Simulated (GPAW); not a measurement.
## Work function of O/Al(111) at several levels

Aim: the work function of both faces of O/Al(111), and its spread over functionals and bases.

Main program and level: GPAW 26.7.0; GPAW, PAW setups; slab in vacuum, relaxation, in the first sound run; inputs show where later runs differ.

This is a report of a sequence of runs, with most program output left out.

### 1. The starting structure

The cell holds 5 atoms: 4 Al and 1 O. Cell: a = 2.864 Å, b = 2.864 Å, c = 22.218 Å, α = 90.0°, β = 90.0°, γ = 60.0°. Vacuum lies along c.

### 2. Relaxation

Forces are removed first; all later runs use this geometry. The lowest 2 atoms are held at bulk positions and keep their forces.

run.py reads:

```python
import json
import numpy as np
from ase import Atoms
from ase.constraints import FixAtoms
from ase.optimize import BFGS
from gpaw import GPAW, PW

slab = Atoms(
    ['Al', 'Al', 'Al', 'Al', 'O'],
    positions=[
        [0.00000, 0.00000, 7.00000],
        [1.43189, 0.82670, 9.33827],
        [2.86378, 1.65341, 11.67654],
        [0.00000, 0.00000, 14.01481],
        [1.43189, 0.00000, 15.21755]],
    cell=[[2.86378, 0.0, 0.0], [1.43189, 2.48011, 0.0], [0.0, 0.0, 22.21755]],
    pbc=[True, True, False])

slab.calc = GPAW(mode=PW(500), xc='PBE', kpts={'size': (13, 13, 1), 'gamma': True},
                 occupations={'name': 'fermi-dirac', 'width': 0.1}, nbands='200%',
                 convergence={'density': 1e-05}, maxiter=200,
                 poissonsolver={'dipolelayer': 'xy'},
                 symmetry={'tolerance': 1e-3, 'extra_ids': [1, 1, 0, 0, 0]}, txt='slab.txt')
result = {}
slab.set_constraint(FixAtoms([0, 1]))
path = []
opt = BFGS(slab, maxstep=0.2)
opt.attach(lambda: path.append((slab.get_potential_energy(), slab.positions.tolist(), slab.get_forces().tolist())))
result['relaxed'] = bool(opt.run(fmax=0.03, steps=40))
result['path'] = path
energy = slab.get_potential_energy()
fermi = slab.calc.get_fermi_level()
v = slab.calc.get_electrostatic_potential().mean((0, 1)) - fermi
n = slab.calc.get_pseudo_density().mean((0, 1))
L = slab.cell[2, 2]
z = np.arange(len(v)) * L / len(v)
low, high = slab.positions[:, 2].min(), slab.positions[:, 2].max()
below, above = np.interp([low - 4.8, high + 4.8], z, v)
slopes = [np.interp(x, z, np.gradient(v, z)) for x in (low - 4.8, high + 4.8)]
eps = np.array([[slab.calc.get_eigenvalues(k, s) for k in range(len(slab.calc.get_ibz_k_points()))]
                for s in range(slab.calc.get_number_of_spins())]) - fermi
top, bottom = eps[eps < 0].max(), eps[eps > 0].min()
dipole = slab.get_dipole_moment()[2]
print(f'energy {energy:.4f} eV, Fermi level {fermi:.4f} eV, dipole {dipole:.5f} e A')
print(f'potential 4.8 A off the faces, from the Fermi level: lower {below:.4f} eV, upper {above:.4f} eV')
print(f'slope of the potential there: lower {slopes[0]:.5f}, upper {slopes[1]:.5f} eV/A')
print(f'nearest levels on the mesh: {top:.4f} and {bottom:.4f} eV')
print('magnetic moment', round(slab.get_magnetic_moment(), 3))
result.update(energy=energy, fermi=fermi, dipole=dipole, below=below, above=above, slopes=slopes, edges=[top, bottom],
              z=z.tolist(), v=v.tolist(), n=n.tolist(), positions=slab.positions.tolist(),
              forces=slab.get_forces(apply_constraint=False).tolist(), moments=slab.get_magnetic_moments().tolist())
json.dump(result, open('result.json', 'w'))
```

Command:

```
OMP_NUM_THREADS=1 OPENBLAS_NUM_THREADS=1 python run.py
```

Run time: 45 min. Hardware: 1 thread of Arm Neoverse V1, shared host; peak memory 0.27 GiB.

Step by step (22 of 37):

```csv
step,energy less that of the first step (eV),largest force (eV/Å)
1,0.0000,4.2354
3,-0.6147,1.5201
4,-0.6596,0.3137
6,-0.6709,0.4274
8,-0.7525,1.9976
10,-0.8098,2.3984
11,-0.8878,2.3908
13,-1.6812,1.7387
15,-1.7608,0.3299
16,-1.7628,0.1787
18,-1.7645,0.1415
20,-1.7663,0.1836
22,-1.7693,0.1648
23,-1.7701,0.1664
25,-1.7716,0.1848
27,-1.7750,0.2107
28,-1.7767,0.1176
30,-1.7775,0.0443
32,-1.7777,0.0623
34,-1.7814,0.1808
35,-1.7833,0.1646
37,-1.7850,0.0167
```

The atoms that moved most (Å):

```csv
atom,dx,dy,dz,length
O5,0.000,0.827,-0.521,0.977
Al3,0.000,0.010,-0.072,0.073
Al4,0.000,0.001,-0.051,0.051
```

The relaxed structure:

```xyz
5
Lattice="2.8638 0.0000 0.0000 1.4319 2.4801 0.0000 0.0000 0.0000 22.2175" Properties=species:S:1:pos:R:3
Al    0.0000    0.0000    7.0000
Al    1.4319    0.8267    9.3383
Al    2.8638    1.6639   11.6042
Al    0.0000    0.0007   13.9637
O     1.4319    0.8268   14.6967
```

Numbers from this step:

| Quantity | Value |
| --- | --- |
| dipole along the normal | -0.03934 e·Å |
| levels nearest the Fermi level on the mesh | -0.05885, 0.01098 eV from the Fermi level |
| upper work function | 4.987 eV |
| lower work function | 3.997 eV |

Electrostatic potential energy of an electron (without an applied field's), less the Fermi level, planar mean against z:

```csv
z (Å),"electrostatic potential energy of an electron (without an applied field's), less the Fermi level, planar mean (eV)"
0.0,4.49
0.5,4.00
1.0,4.00
1.5,4.00
2.0,4.00
2.5,4.00
3.0,3.99
3.5,3.99
4.0,3.96
4.5,3.89
5.0,3.63
5.5,2.74
6.0,-0.0926
6.5,-7.64
7.0,-15.7
7.5,-7.72
8.0,-0.996
8.5,-2.23
9.0,-11.3
9.5,-14.7
10.0,-4.72
10.5,-0.923
11.0,-5.77
11.5,-15.4
12.0,-9.94
12.5,-1.50
13.0,-1.42
13.5,-9.21
14.0,-17.0
14.5,-16.6
15.0,-5.99
15.5,3.21
16.0,4.69
16.5,4.93
17.0,4.98
17.5,4.98
18.0,4.99
18.5,4.99
19.0,4.99
19.5,4.99
20.0,4.99
20.5,4.99
21.0,4.99
21.5,4.99
22.0,4.79
```

The pseudo valence density, planar mean by z:

```csv
z (Å),"pseudo valence density, planar mean (e/Å³)"
3,9.3e-5
4,0.00105
5,0.0123
6,0.105
7,0.148
8,0.177
9,0.186
10,0.202
11,0.202
12,0.194
13,0.177
14,0.309
15,0.736
16,0.0214
17,6.2e-4
18,2.5e-5
```

The relaxation lowered the energy of the cell by 1.78 eV (energies extrapolated to zero smearing; the optimiser's log prints free energies). The largest force left on a free atom is 0.017 eV/Å.

### 3. The slab's potential

The work function is the vacuum plateau of the electrostatic potential less the Fermi level; a dipole layer lets the two faces have plateaus of their own.

This step: GPAW, PAW setups; slab in vacuum (GPAW 26.7.0).

run.py, as its differences from that of step 2:

```diff
@@ -3,4 +3,2 @@
 from ase import Atoms
-from ase.constraints import FixAtoms
-from ase.optimize import BFGS
 from gpaw import GPAW, PW
@@ -12,5 +10,5 @@
         [1.43189, 0.82670, 9.33827],
-        [2.86378, 1.65341, 11.67654],
-        [0.00000, 0.00000, 14.01481],
-        [1.43189, 0.00000, 15.21755]],
+        [2.86378, 1.66389, 11.60417],
+        [0.00000, 0.00072, 13.96373],
+        [1.43189, 0.82677, 14.69668]],
     cell=[[2.86378, 0.0, 0.0], [1.43189, 2.48011, 0.0], [0.0, 0.0, 22.21755]],
@@ -22,10 +20,4 @@
                  poissonsolver={'dipolelayer': 'xy'},
-                 symmetry={'tolerance': 1e-3, 'extra_ids': [1, 1, 0, 0, 0]}, txt='slab.txt')
+                 symmetry={'tolerance': 1e-3}, txt='slab.txt')
 result = {}
-slab.set_constraint(FixAtoms([0, 1]))
-path = []
-opt = BFGS(slab, maxstep=0.2)
-opt.attach(lambda: path.append((slab.get_potential_energy(), slab.positions.tolist(), slab.get_forces().tolist())))
-result['relaxed'] = bool(opt.run(fmax=0.03, steps=40))
-result['path'] = path
 energy = slab.get_potential_energy()
```

The job ended after 72 s (1 thread; peak memory 0.26 GiB).

This step gave:

```yaml
dipole_along_the_normal: -0.03935 e·Å
levels_nearest_the_fermi_level_on_the_mesh: -0.05886, 0.01100 eV from the Fermi level
```

The electrostatic potential energy of an electron (without an applied field's), less the Fermi level, planar mean oscillates, so the rows of the table below give means over windows of 2.31 Å about each position, cut where the curve ends. Its maxima inside the range that stand out by 2 % of the span (Å: eV): 8.1: -0.499, 10.5: -0.873, 12.8: -0.412, 14.3: -15.7. Its minima: 7.0: -15.8, 9.3: -16.0, 11.6: -16.0, 14.0: -17.0, 14.6: -17.3.

Table of electrostatic potential energy of an electron (without an applied field's), less the Fermi level, planar mean by z; means over each step:

```csv
z (Å),"electrostatic potential energy of an electron (without an applied field's), less the Fermi level, planar mean (eV)"
1.16,4.04
3.46,3.97
5.77,-1.31
8.08,-6.98
10.39,-7.58
12.70,-7.04
15.01,-6.30
17.32,4.97
19.63,4.99
21.94,4.95
```

Table of pseudo valence density, planar mean by z:

z (Å), pseudo valence density, planar mean (e/Å³) and a bar:
```
        3       0.00 
        4       0.00 
        5       0.01 #
        6       0.11 ####
        7       0.15 ######
        8       0.18 #######
        9       0.19 ########
       10       0.20 ########
       11       0.20 ########
       12       0.19 ########
       13       0.18 #######
       14       0.31 #############
       15       0.74 ##############################
       16       0.02 #
       17       0.00 
       18       0.00
```

The potential is flat to 0.002 eV/Å where it is read, so the vacuum is wide enough.

### 4. OptPBE vdW: xc = "optPBE-vdW"

The same geometry under optPBE-vdW, to see how far the functional moves the levels against the vacuum (the van der Waals functionals take revPBE setups).

run.py, as its differences from that of step 3:

```diff
@@ -16,3 +16,3 @@
 
-slab.calc = GPAW(mode=PW(500), xc='PBE', kpts={'size': (13, 13, 1), 'gamma': True},
+slab.calc = GPAW(mode=PW(500), xc='optPBE-vdW', kpts={'size': (13, 13, 1), 'gamma': True},
                  occupations={'name': 'fermi-dirac', 'width': 0.1}, nbands='200%',
```

The job ended after 83 s (1 thread; peak memory 0.4 GiB).

This step gave:

* dipole along the normal: -0.04363 e·Å
* levels nearest the Fermi level on the mesh: -0.06979, 0.009117 eV from the Fermi level
* upper work function: 5.235 eV
* lower work function: 4.135 eV

The electrostatic potential energy of an electron (without an applied field's), less the Fermi level, planar mean oscillates, so the rows of the table below give means over windows of 2.31 Å about each position, cut where the curve ends. Its maxima inside the range that stand out by 2 % of the span (Å: eV): 8.1: -0.568, 10.5: -0.923, 12.8: -0.451, 14.3: -15.6. Its minima: 7.0: -15.8, 9.3: -16.0, 11.6: -16.0, 14.0: -17.1, 14.6: -17.2.

Electrostatic potential energy of an electron (without an applied field's), less the Fermi level, planar mean against z; means over each step:

```csv
z (Å),"electrostatic potential energy of an electron (without an applied field's), less the Fermi level, planar mean (eV)"
1.16,4.18
3.46,4.10
5.77,-1.28
8.08,-7.02
10.39,-7.61
12.70,-7.09
15.01,-6.19
17.32,5.21
19.63,5.23
21.94,5.19
```

Pseudo valence density, planar mean against z:

z (Å), pseudo valence density, planar mean (e/Å³) and a bar:
```
        2       0.00 
        3       0.00 
        4       0.00 
        5       0.01 #
        6       0.10 ####
        7       0.15 ######
        8       0.18 #######
        9       0.19 ########
       10       0.20 ########
       11       0.20 ########
       12       0.19 ########
       13       0.18 #######
       14       0.31 #############
       15       0.74 ##############################
       16       0.02 #
       17       0.00 
       18       0.00
```

Force by atom:

```csv
atom,x (eV/Å),y (eV/Å),z (eV/Å),size
Al1,0.000,0.001,-0.100,0.100
Al2,0.000,0.006,0.005,0.008
Al3,0.000,-0.012,0.020,0.023
Al4,0.000,-0.008,0.112,0.112
O5,0.000,0.013,-0.080,0.081
```

The upper face's work function is 5.235 eV, against 4.987 eV in the first plane-wave PBE run at this geometry.

### 5. Self-consistent run: xc = "LDA"

The same geometry under LDA, to see how far the functional moves the levels against the vacuum.

run.py, as its differences from that of step 4:

```diff
@@ -16,3 +16,3 @@
 
-slab.calc = GPAW(mode=PW(500), xc='optPBE-vdW', kpts={'size': (13, 13, 1), 'gamma': True},
+slab.calc = GPAW(mode=PW(500), xc='LDA', kpts={'size': (13, 13, 1), 'gamma': True},
                  occupations={'name': 'fermi-dirac', 'width': 0.1}, nbands='200%',
```

Wall time 69 s (1 thread); peak memory 0.26 GiB.

Numbers from this step:

```
dipole along the normal                    : -0.04439 e·Å
levels nearest the Fermi level on the mesh : -0.06972, 0.02053 eV from the Fermi level
upper work function                        : 5.292 eV
lower work function                        : 4.173 eV
```

The electrostatic potential energy of an electron (without an applied field's), less the Fermi level, planar mean by z:

```csv
z (Å),"electrostatic potential energy of an electron (without an applied field's), less the Fermi level, planar mean (eV)"
0.0,4.73
0.5,4.17
1.0,4.17
1.5,4.17
2.0,4.17
2.5,4.17
3.0,4.17
3.5,4.16
4.0,4.14
4.5,4.06
5.0,3.80
5.5,2.89
6.0,0.0583
6.5,-7.45
7.0,-15.5
7.5,-7.50
8.0,-0.821
8.5,-2.05
9.0,-11.0
9.5,-14.4
10.0,-4.52
10.5,-0.748
11.0,-5.56
11.5,-15.2
12.0,-9.72
12.5,-1.32
13.0,-1.23
13.5,-8.95
14.0,-16.7
14.5,-16.4
15.0,-5.76
15.5,3.49
16.0,5.00
16.5,5.24
17.0,5.28
17.5,5.29
18.0,5.29
18.5,5.29
19.0,5.29
19.5,5.29
20.0,5.29
20.5,5.29
21.0,5.29
21.5,5.29
22.0,5.07
```

The upper face's work function is 5.292 eV, against 4.987 eV in the first plane-wave PBE run at this geometry.

### 6. Self-consistent run: xc = "revPBE"

The same geometry under revPBE, to see how far the functional moves the levels against the vacuum.

run.py, as its differences from that of step 5:

```diff
@@ -16,3 +16,3 @@
 
-slab.calc = GPAW(mode=PW(500), xc='LDA', kpts={'size': (13, 13, 1), 'gamma': True},
+slab.calc = GPAW(mode=PW(500), xc='revPBE', kpts={'size': (13, 13, 1), 'gamma': True},
                  occupations={'name': 'fermi-dirac', 'width': 0.1}, nbands='200%',
```

The job ended after 73 s (1 thread; peak memory 0.26 GiB).

This step gave:

```yaml
dipole_along_the_normal: -0.03722 e·Å
levels_nearest_the_fermi_level_on_the_mesh: -0.05184, 0.004547 eV from the Fermi level
upper_work_function: 4.853 eV
lower_work_function: 3.917 eV
```

The upper face's work function is 4.853 eV, against 4.987 eV in the first plane-wave PBE run at this geometry.

### 7. Self-consistent run: xc = "RPBE"

The same geometry under RPBE, to see how far the functional moves the levels against the vacuum.

run.py, as its differences from that of step 6:

```diff
@@ -16,3 +16,3 @@
 
-slab.calc = GPAW(mode=PW(500), xc='revPBE', kpts={'size': (13, 13, 1), 'gamma': True},
+slab.calc = GPAW(mode=PW(500), xc='RPBE', kpts={'size': (13, 13, 1), 'gamma': True},
                  occupations={'name': 'fermi-dirac', 'width': 0.1}, nbands='200%',
```

It took 75 s on 1 thread; peak memory 0.26 GiB.

Numbers from this step:

- levels nearest the Fermi level on the mesh: -0.05279, 0.003364 eV from the Fermi level
- upper work function: 4.854 eV
- lower work function: 3.918 eV

The upper face's work function is 4.854 eV, against 4.987 eV in the first plane-wave PBE run at this geometry.

### 8. Self-consistent run: xc = "vdW-DF2"

The same geometry under vdW-DF2, to see how far the functional moves the levels against the vacuum (the van der Waals functionals take revPBE setups).

run.py, as its differences from that of step 7:

```diff
@@ -16,3 +16,3 @@
 
-slab.calc = GPAW(mode=PW(500), xc='RPBE', kpts={'size': (13, 13, 1), 'gamma': True},
+slab.calc = GPAW(mode=PW(500), xc='vdW-DF2', kpts={'size': (13, 13, 1), 'gamma': True},
                  occupations={'name': 'fermi-dirac', 'width': 0.1}, nbands='200%',
```

Wall time 91 s (1 thread); peak memory 0.4 GiB.

Numbers from this step:

| Property | Result |
| --- | --- |
| dipole along the normal | -0.05126 e·Å |
| levels nearest the Fermi level on the mesh | -0.07005, 0.01816 eV from the Fermi level |
| upper work function | 5.475 eV |
| lower work function | 4.181 eV |

The electrostatic potential energy of an electron (without an applied field's), less the Fermi level, planar mean oscillates, so the rows of the table below give means over windows of 2.31 Å about each position, cut where the curve ends. Its maxima inside the range that stand out by 2 % of the span (Å: eV): 8.1: -0.560, 10.5: -0.903, 12.8: -0.488, 14.3: -15.6, 20.4: 5.48. Its minima: 7.0: -15.7, 9.3: -15.9, 11.6: -15.9, 14.0: -17.1, 14.6: -17.1.

Table of electrostatic potential energy of an electron (without an applied field's), less the Fermi level, planar mean by z; means over each step:

```csv
z (Å),"electrostatic potential energy of an electron (without an applied field's), less the Fermi level, planar mean (eV)"
1.16,4.24
3.46,4.14
5.77,-1.23
8.08,-6.96
10.39,-7.56
12.70,-7.11
15.01,-6.06
17.32,5.45
19.63,5.48
21.94,5.42
```

The upper face's work function is 5.475 eV, against 4.987 eV in the first plane-wave PBE run at this geometry.

### 9. Real-space grid: mode = "fd"

A real-space grid is a second complete basis, so it checks the plane-wave result.

run.py, as its differences from that of step 8:

```diff
@@ -3,3 +3,3 @@
 from ase import Atoms
-from gpaw import GPAW, PW
+from gpaw import GPAW
 
@@ -16,3 +16,3 @@
 
-slab.calc = GPAW(mode=PW(500), xc='vdW-DF2', kpts={'size': (13, 13, 1), 'gamma': True},
+slab.calc = GPAW(mode='fd', h=0.18, xc='PBE', kpts={'size': (13, 13, 1), 'gamma': True},
                  occupations={'name': 'fermi-dirac', 'width': 0.1}, nbands='200%',
```

Wall time 2.5 min (1 thread); peak memory 0.49 GiB.

Numbers from this step:

- dipole along the normal: -0.03935 e·Å
- levels nearest the Fermi level on the mesh: -0.05494, 0.009548 eV from the Fermi level
- upper work function: 4.995 eV
- lower work function: 3.992 eV

The upper face's work function is 4.995 eV, against 4.987 eV in the first plane-wave PBE run at this geometry.

(Continued in part 2 of 2.)

[Logs are printed without paths, hosts, clocks, repeated set-up lines and the standing remarks that a program may print on its own settings, such as how far it seeks lower states.]

[Hosts, paths, dates, database ids (printed as entryN), source tags and the programs' standing remarks are cut or masked in the printed files.]
